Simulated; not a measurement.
ReO₃Cl, SMILES [O]=[Re](=[O])(=[O])[Cl], multiplicity 1.

Geometry optimised at B3LYP-D3(BJ)/def2-SVP. The multiplicity is an assumed one; no other spin state was optimised. The isomer is the one that the SMILES or the coordinates give; other isomers of the formula were not compared. The def2 effective core potentials stand for the cores of Re; spin–orbit coupling is left out.

Two levels are set side by side: PBE/def2-SVPD and CAM-B3LYP/def2-SVPD. Energy differences of separate SCF runs at the same geometry; the states with an electron removed or added have multiplicity 2 and 2. Differences are taken from unrounded values.

```tsv
quantity	CAM-B3LYP
vertical ionisation energy (eV)	12.45
vertical electron affinity (eV)	1.93
vertical singlet–triplet gap (eV)	3.88
```

### Question
What does PBE give, and how far is it from CAM-B3LYP? (An estimate is asked for; the answer gives what the named calculation found.)

### Answer

| quantity | PBE | PBE minus CAM-B3LYP |
|---|---|---|
| vertical ionisation energy (eV) | 11.91 | -0.54 |
| vertical electron affinity (eV) | 1.20 | -0.73 |
| vertical singlet–triplet gap (eV) | 4.15 | 0.27 |
